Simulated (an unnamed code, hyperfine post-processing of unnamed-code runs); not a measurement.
# Hyperfine shifts in NaLi2MnPCO7 from spin-polarised DFT, part 2 of 2

Aim: the shifts that the unpaired electrons of Mn give to the NMR lines of 7Li, 31P and 23Na in NaLi2MnPCO7 at 330 K.

DFT, PBEsol+U, plane-wave PAW, default files, collinear spin, scalar-relativistic.

So far, absolute magnetization (μB): step 2 (all moments parallel) 10.0.

**3. Spin flips**

Above the ordering point the moments are not free: their couplings set the Weiss constant, which scales every shift. Reversing one ion measures these couplings, and shows at once how much of each shift that ion sends.

Input file input.yaml:

```yaml
crystal:
  lattice:
    - [5.129429772, 0.0, 0.0]
    - [-0.0726168716, 6.7005910718, 0.0]
    - [-0.2974209796, -0.2638332053, 8.7000863562]
  atoms:
    - { symbol: Mn, position: [0.7822691791, 0.7474461923, 0.6505241768], spin: -4.2 }
    - { symbol: Mn, position: [0.2259201332, 0.236221621, 0.3457282376], spin: 4.2 }
    - { symbol: P, position: [0.2919069904, 0.7466824276, 0.4208615639] }
    - { symbol: P, position: [0.7221971962, 0.2393536456, 0.5777629343] }
    - { symbol: Na, position: [0.7509899595, 0.4944974538, 0.2479152891] }
    - { symbol: Na, position: [0.7370090181, 0.2359836153, 0.910427101] }
    - { symbol: O, position: [0.647529989, 0.7842694535, 0.1067153535] }
    - { symbol: O, position: [0.0316719285, 0.2559973579, 0.1039938032] }
    - { symbol: O, position: [0.4620484594, 0.2530524386, 0.1266195564] }
    - { symbol: O, position: [0.1826474163, 0.916113326, 0.3176433364] }
    - { symbol: O, position: [0.2059947121, 0.5497635906, 0.337477666] }
    - { symbol: O, position: [0.5956993637, 0.7630089668, 0.4313639481] }
    - { symbol: O, position: [0.8096779017, 0.2171749554, 0.4097894827] }
    - { symbol: O, position: [0.1919616264, 0.7629454992, 0.5874423754] }
    - { symbol: O, position: [0.4161460193, 0.2420609178, 0.5762132707] }
    - { symbol: O, position: [0.8356241855, 0.4319474271, 0.6595415084] }
    - { symbol: O, position: [0.8256552933, 0.0657724895, 0.6759206933] }
    - { symbol: O, position: [0.5655425603, 0.753944215, 0.8538059915] }
    - { symbol: O, position: [0.9792587572, 0.7727915156, 0.9432016519] }
    - { symbol: O, position: [0.2696646232, 0.2600111555, 0.8908245168] }
    - { symbol: C, position: [0.2535382844, 0.2579378163, 0.0391650062] }
    - { symbol: C, position: [0.7339331647, 0.7704405435, 0.9683077365] }
    - { symbol: Li, position: [0.2617131725, 0.8005774191, 0.09483978] }
    - { symbol: Li, position: [0.7813943187, 0.9466938816, 0.2904873677] }
    - { symbol: Li, position: [0.2211008782, 0.4590386856, 0.7191579685] }
    - { symbol: Li, position: [0.2189038689, 0.0362723897, 0.7142696841] }
magnetization:
  spin_polarized: true
kpoints:
  mp_grid: { grid: [4, 3, 3] }
scf:
  lower_state_search: "off"
  occupations: { method: fermi_dirac, width: 0.02 }
hamiltonian:
  xc: pbesol
  hubbard: [{ species: Mn, l: d, u_eff: 3 }]
output:
  efg:
    contact_densities: true
    quadrupole_moments_barn: { Mn: 0.33, Na: 0.104, O: -0.02558, Li: -0.0401 }
  forces: false
```

On the command line:

```bash
dft run input.yaml --threads 8 --pin off --max-ram 16384MiB --backend cpu --events-out ev --progress --plain --runs-dir out
```

Output:

```text
[a pick of lines, long numbers rounded; other set-up, energy and force rows are left out]
[...]
atom   1  Mn V_zz =    +4.208397   η = 0.0876   by run symmetry: allowed   C_q = +33.5803 MHz
[...]
atom   2  Mn V_zz =    +3.275432   η = 0.9018   by run symmetry: allowed   C_q = +26.1359 MHz
[...]
atom   3  P  V_zz =    -0.694000   η = 0.7707   by run symmetry: allowed
[...]
atom   4  P  V_zz =    -0.664305   η = 0.4914   by run symmetry: allowed
[...]
atom   5  Na V_zz =    +0.813740   η = 0.8505   by run symmetry: allowed   C_q = +2.0463 MHz
[...]
atom   6  Na V_zz =    +1.992826   η = 0.3830   by run symmetry: allowed   C_q = +5.0114 MHz
[...]
atom   7  O  V_zz =   +11.681599   η = 0.8263   by run symmetry: allowed   C_q = -7.2253 MHz
[...]
atom   8  O  V_zz =   +10.704265   η = 0.8588   by run symmetry: allowed   C_q = -6.6208 MHz
[...]
atom  16  O  V_zz =    +8.889576   η = 0.1278   by run symmetry: allowed   C_q = -5.4984 MHz
[...]
atom  17  O  V_zz =    +8.669816   η = 0.0830   by run symmetry: allowed   C_q = -5.3625 MHz
[...]
atom  18  O  V_zz =   +10.980594   η = 0.7490   by run symmetry: allowed   C_q = -6.7917 MHz
[...]
atom  19  O  V_zz =   +10.831637   η = 0.9695   by run symmetry: allowed   C_q = -6.6996 MHz
[...]
atom  20  O  V_zz =   +12.021309   η = 0.8761   by run symmetry: allowed   C_q = -7.4354 MHz
[...]
atom  21  C  V_zz =    +2.563000   η = 0.0986   by run symmetry: allowed
[...]
atom  22  C  V_zz =    +2.508190   η = 0.1082   by run symmetry: allowed
[...]
atom  23  Li V_zz =    +0.331272   η = 0.9933   by run symmetry: allowed   C_q = -0.3212 MHz
[...]
atom  24  Li V_zz =    -0.152861   η = 0.7360   by run symmetry: allowed   C_q = +0.1482 MHz
[...]
atom  25  Li V_zz =    -0.091524   η = 0.9788   by run symmetry: allowed   C_q = +0.0887 MHz
[...]
atom  26  Li V_zz =    +0.118253   η = 0.9102   by run symmetry: allowed   C_q = -0.1147 MHz
[...]
Occupation matrices written to <dir>
```

It took 39 s on 8 threads of Arm Neoverse V2, shared host; peak memory 2.2 GiB.

The parallel state has -21341.4028 eV at zero smearing. Each flip reverses one ion with all its periodic images. It gives an energy and, by half the change of the contact field, the share of that set of ions in each shift at 330 K (ppm; atoms of one site can get unlike shares):

| atom reversed | energy (eV) | change (meV) | Li(1) | Li(2) | Li(3) | Li(4) | P(1) | P(2) | Na(1) |
| --- | --- | --- | --- | --- | --- | --- | --- | --- | --- |
| Mn1 | -21341.4044 | -1.5 | 79 | 74 | -33 | -26 | 6520 | 8530 | 108 |
| Mn2 | -21341.4044 | -1.5 | 47 | -18 | 33 | 40 | 8940 | 4780 | -197 |

In mean-field theory Θ = ΔE (S + 1) / (6 S k_B), as a plain mean over the flips, not weighted by how often each ion occurs: Θ = -4 K. Couplings between an ion and its own images are missing, and in this cell images lie no farther than 1.2 times the shortest distance between magnetic ions, so couplings that may matter are lost and this Θ is not relied on. Θ = 0 is used for the shifts.

**4. Cost against result**

Spin transfer to the ligands hangs on how far the functional delocalises the open shell, so other levels show how much the fields depend on it.

Contact fields (T) with all moments parallel; times on 8 threads of Arm Neoverse V2, shared host.

```
            level  moment (μB)  time   Li(1)   Li(2)    Li(3)    Li(4)  P(1)  P(2)
PBEsol +U Mn 3 eV        10.00  40 s  0.0265  0.0119  -6.9e-5  0.00280  3.25  2.80
           PBEsol        10.00  43 s  0.0345  0.0188  0.00368  0.00701  3.91  3.40
```

**5. From fields to shifts**

The shift is δ = B · g μB (S + 1) / (3 k_B (T − Θ)) with g = 2; at 330 K and Θ = 0 K one tesla gives 4749 ppm. The anisotropy is a sum over point dipoles on the Mn ions, scaled alike; on atoms bound to Mn, spin in their own p shell adds an anisotropy that this leaves out.

```csv
site,nucleus,δ_iso (ppm),reduced anisotropy (ppm),asymmetry
Li(1),7Li,126,827,0.71
Li(2),7Li,57,819,0.61
Li(3),7Li,-0.3,734,0.43
Li(4),7Li,13,861,0.41
P(1),31P,15500,-1070,0.43
P(2),31P,13300,-1050,0.51
Na(1),23Na,-89,727,0.60
Na(2),23Na,1060,654,0.97
C(1),13C,615,2530,0.02
C(2),13C,1140,2300,0.03
O(1),17O,770,780,0.27
O(2),17O,10300,3690,0.08
O(3),17O,9640,3530,0.17
O(4),17O,14800,4170,0.06
O(5),17O,17600,4560,0.09
O(6),17O,13400,3770,0.20
O(7),17O,16500,4680,0.20
O(8),17O,15300,4840,0.19
O(9),17O,13200,3170,0.26
O(10),17O,17000,4360,0.09
O(11),17O,17400,4250,0.07
O(12),17O,10900,4520,0.13
O(13),17O,4900,2430,0.05
O(14),17O,667,816,0.33
```

The reduced anisotropy is δ_zz − δ_iso, with zz the principal value farthest from δ_iso. The Weiss constant adds its own doubt: exchange couplings from semilocal functionals with a U can miss even their sign, and a Θ lower by 100 K would lower every shift by 23 %.

7Li MAS at 2.35 T (38.9 MHz), 60 kHz, 330 K; contact and dipolar shift alone, no orbital or quadrupolar part; lines under 1.5 % of the strongest are left out. NMR lines, with heights relative to the strongest:

```
position (ppm)         label  intensity
       -1543.2      Li(3) -1        1.7
       -1529.6      Li(4) -1        2.3
       -1486.3      Li(2) -1        2.2
       -1417.2      Li(1) -1        2.3
          -0.3  Li(3) centre        100
          13.3  Li(4) centre         99
          56.6  Li(2) centre         99
         125.6  Li(1) centre         99
        1542.5      Li(3) +1        1.5
        1556.2      Li(4) +1        2.1
        1599.4      Li(2) +1        2.0
        1668.5      Li(1) +1        2.2
```

31P MAS at 2.35 T (40.5 MHz), 60 kHz, 330 K; contact and dipolar shift alone, no orbital or quadrupolar part; lines under 1.5 % of the strongest are left out. NMR lines, with heights relative to the strongest:

```
position (ppm)        label  intensity
       11838.0      P(2) -1        3.5
       13318.0  P(2) centre        100
       13973.4      P(1) -1        3.5
       14798.0      P(2) +1        4.0
       15453.4  P(1) centre        100
       16933.4      P(1) +1        4.1
```

**6. A run that failed**

One trial run was spoilt on purpose (a moment without spin polarisation).

Changes to input.yaml since step 3:

```diff
@@ -6,4 +6,4 @@
   atoms:
-    - { symbol: Mn, position: [0.7822691791, 0.7474461923, 0.6505241768], spin: -4.2 }
-    - { symbol: Mn, position: [0.2259201332, 0.236221621, 0.3457282376], spin: 4.2 }
+    - { symbol: Mn, position: [0.7822691791, 0.7474461923, 0.6505241768], spin: 2.0 }
+    - { symbol: Mn, position: [0.2259201332, 0.236221621, 0.3457282376], spin: 5.0 }
     - { symbol: P, position: [0.2919069904, 0.7466824276, 0.4208615639] }
@@ -32,4 +32,2 @@
     - { symbol: Li, position: [0.2189038689, 0.0362723897, 0.7142696841] }
-magnetization:
-  spin_polarized: true
 kpoints:
@@ -39,2 +37,3 @@
   occupations: { method: fermi_dirac, width: 0.02 }
+  max_iter: 100
 hamiltonian:
@@ -46,2 +45,2 @@
     quadrupole_moments_barn: { Mn: 0.33, Na: 0.104, O: -0.02558, Li: -0.0401 }
-  forces: false
+  forces: true
```

Output:

```text
Error: inconsistent input (magnetization.spin_polarized): false but per-atom `spin:`, `per_species`, `initial_magnetization`, `magnetic_field`, or `spin_locking` is set
```

Wall time 0.03 s (8 threads); peak memory 0.029 GiB.

The program refused it. It gives no fields.

**7. Results**

| Property | Result |
| --- | --- |
| spin of Mn | 2.50 |
| Weiss constant, mean field (rough, not used) | -4 K |
| 7Li contact shift at 330 K, Θ = 0 K | 126, 57, -0.3, 13 ppm |
| 31P contact shift at 330 K, Θ = 0 K | 15500, 13300 ppm |
| 23Na contact shift at 330 K, Θ = 0 K | -89, 1060 ppm |
| 13C contact shift at 330 K, Θ = 0 K | 615, 1140 ppm |

In words: At 330 K the Mn moments shift 7Li on Li(1) by 126 ppm, 7Li on Li(2) by 57 ppm, 7Li on Li(3) by -0.3 ppm, 7Li on Li(4) by 13 ppm, 31P on P(1) by 15500 ppm and 31P on P(2) by 13300 ppm, scaled with a pure Curie law. No measured Weiss constant is at hand, and the one from single flips is too rough to scale with, so the shifts are given for a pure Curie law; each 30 K of Θ would move them by about 9 %. Over the levels shown that keep the moment, the field at Li(1) runs from 0.0265 T (PBEsol +U Mn 3 eV) to 0.0345 T (PBEsol); among the sites in the table it changes sign at Li(3). On Li(3) the levels differ even in sign, so neither size nor sign of that shift is settled. The shift of Na(1) is negative: the spin density at the nucleus is opposite to the Mn moments, the mark of spin polarisation outweighing delocalisation. All this holds only well above the ordering temperature and the strongest exchange, neither of which is computed. The orbital (chemical) shift and the pseudocontact shift from g anisotropy are not included. For anions bound to the magnetic ion the point-dipole anisotropy lacks the spin in their own p orbitals, and their lines are broad and relax fast. On O(1) and O(14) total and valence fields differ by over a quarter of the total (by up to 0.38 times the total); that core part hangs on the functional and on the program's treatment of the cores, and where it exceeds the total neither size nor sign of the shift is settled. The dipole sum is for a spherical crystallite; bulk susceptibility, which broadens real lines, and quadrupolar couplings are left out.

[Logs are printed without paths, hosts, clocks, repeated set-up lines and the standing remarks that a program may print on its own settings, such as how far it seeks lower states.]

[Hosts, paths, dates, database ids (printed as entryN), source tags and the programs' standing remarks are cut or masked in the printed files.]
